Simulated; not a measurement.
Checking a run of the unnamed code on SnSe₂ (P1, 12 atoms in the cell). The aim is a self-consistent single point with DFT, revPBE, plane waves, default PAW files made with PBE.

Cell that was meant: a = 6.5386 Å, b = 6.5386 Å, c = 6.5386 Å, α = 90.00°, β = 90.00°, γ = 90.00°.

Part of the input:

```yaml
# SnSe2
crystal:
  lattice:
    - [3.460093, 0.000000, 0.000000]
    - [0.000000, 3.460093, 0.000000]
    - [0.000000, 0.000000, 3.460093]
  atoms:
    - { symbol: Sn, position: [-0.007372, -0.000358, -0.000260] }
    - { symbol: Sn, position: [0.498371, 0.500636, -0.002188] }
```

The program printed (abridged):

```
WARN basis.ecutwfc = 420 eV, the default
WARN dft: RAYON_NUM_THREADS=1 ignored (pool sized by the plan → 1); use --threads N
   [... lines left out ...]
PAW frozen core: Se, regenerated for the run's functional, and the local potential with it
Initial density: superposition of atomic densities (neutral atoms: chi_scale 0, normalization atom), corrected by the library's trained network
Initial wavefunctions: pseudopotential atomic-orbital guess
Eigensolver: davidson
Functional: x = revpbe(κ = 1.245, μ = 0.2195149727645171), c = pbe(β = 0.06672455060314922)
SCF iter   1: F=—  HF=-67116.644799 eV  |F-HF|=—  |Δ(HF+E_count)|=         —  Δρ=2.37e0  dr2=1.05e3  ethr=1.77e-3  ⟨swp⟩=31.9  Hψ=11620  notcnv=0  defer=24
all-band conjugate gradients solve this SCF's bands
preconditioner: auto → LDOS
SCF iter   2: F=—  HF=-66849.180473 eV  |F-HF|=—  |Δ(HF+E_count)|=    2.67e2  Δρ=1.13e0  dr2=3.55e2  ethr=1.77e-3  ⟨swp⟩=17.9  Hψ=7562  notcnv=0  defer=110
   [... lines left out ...]
SCF iter  11: F=—  HF=-66640.247732 eV  |F-HF|=—  |Δ(HF+E_count)|=   7.70e-4  Δρ=9.06e-5  dr2=2.69e-6  ethr=1.97e-8  ⟨swp⟩=3.9  Hψ=2125  notcnv=0  defer=48
SCF iter  12: F=—  HF=-66640.247731 eV  |F-HF|=—  |Δ(HF+E_count)|=   6.68e-7  Δρ=4.09e-5  dr2=3.37e-7  ethr=1.46e-9  ⟨swp⟩=5.5  Hψ=2860  notcnv=0  defer=48
SCF iter  13: F=-66640.247732 eV  HF=-66640.247732 eV  |F-HF|=3.78e-8  |Δ(HF+E_count)|=   4.26e-7  Δρ=1.26e-5  dr2=5.83e-8  ethr=5.43e-11  ⟨swp⟩=63.5  Hψ=17697  notcnv=0
SCF 1 converged in 13 iterations: F = -66640.247732 eV  dr2 = 5.83e-8
Free energy (F): -66640.247732 eV
Internal energy: -66640.080664 eV  (E = F + TS)
E sigma→0 (E₀):  -66640.164198 eV
Entropy (-TS):   -0.167068 eV (-13.922 meV/atom)
Fermi energy:    90.747889 eV
--- Forces (eV/Å), atoms counted from 1 ---
  atom   1  Sn    11.34727684     3.16672541     4.88723656
  atom   2  Sn     5.20728323    -5.53399444    -9.22015087
  atom   3  Sn     9.63836290   -21.58909175    -1.86750079
  atom   4  Sn     2.07339016     5.83160260    -2.02246633
  atom   5  Se   -16.37970930   -10.17699889    -6.48057178
  atom   6  Se    -3.14533626    16.84253644    -3.15308042
  atom   7  Se     6.85118945    -7.37589290    20.41227291
   [... lines left out ...]
  atom  12  Se    -0.00860091    -4.85925735     8.80691391
--- Stress (GPa, compression-positive) ---
     8869.997484     -39.740155      63.475932
      -39.740117    8856.621653       9.966365
       63.475939       9.966369    8750.933780
  P = ⅓ Tr σ = 8825.8510 GPa (88258.510 kbar)
  The stress holds the Pulay correction. Without it, at fixed plane waves, as pw.x and ABINIT print it: P = 8762.6809 GPa
```

Problem. Can these results be used? Check the input.

Solution. The run is not sound. The fault is this: lattice multiplied by the bohr radius once too often. Bohr and ångström differ by a factor of 1.89; the cell that the program reads is then far too large or far too small. To fix it, give the lengths in the unit that the key or card expects. The run converged in 13 iterations without an error; against the sound input the free energy goes up by 106 eV/atom, the pressure goes from 13.06 to 8826 GPa and the largest force goes from 0.349 to 23.72 eV/Å.

An input that runs soundly differs in these lines (not the only fix; some lines may just follow from the change or write a value another way):
```diff
-    - [3.460093, 0.000000, 0.000000]
-    - [0.000000, 3.460093, 0.000000]
-    - [0.000000, 0.000000, 3.460093]
+    - [6.538628, 0.000000, 0.000000]
+    - [0.000000, 6.538628, 0.000000]
+    - [0.000000, 0.000000, 6.538628]
```

With that input, the run converged in 7 iterations: free energy E − TS (on the zero of these files) -67908.4240 eV; Fermi level (on the code's own zero) 11.05 eV; pressure 13.06 GPa; largest force (vector length) 0.349 eV/Å (DFT, revPBE, plane waves, default PAW files made with PBE).

On the sound input: the starting cell was generated: these elements placed on a structure prototype, without a prior relaxation; it need not be a known phase or ordering of this composition. Its atoms were displaced at random. With a pressure of about 13 GPa the cell is away from its equilibrium volume at this level. The unnamed code's pressure includes its estimate of the finite-basis (Pulay) stress. The run gives no clean gap (levels at the Fermi energy touch, overlap or are partly filled at this smearing), which alone does not show that the compound is a metal. Without a gap this mesh is coarse (it stands for a supercell whose shortest vector is 13 Å).

Keys are those of the unnamed code.
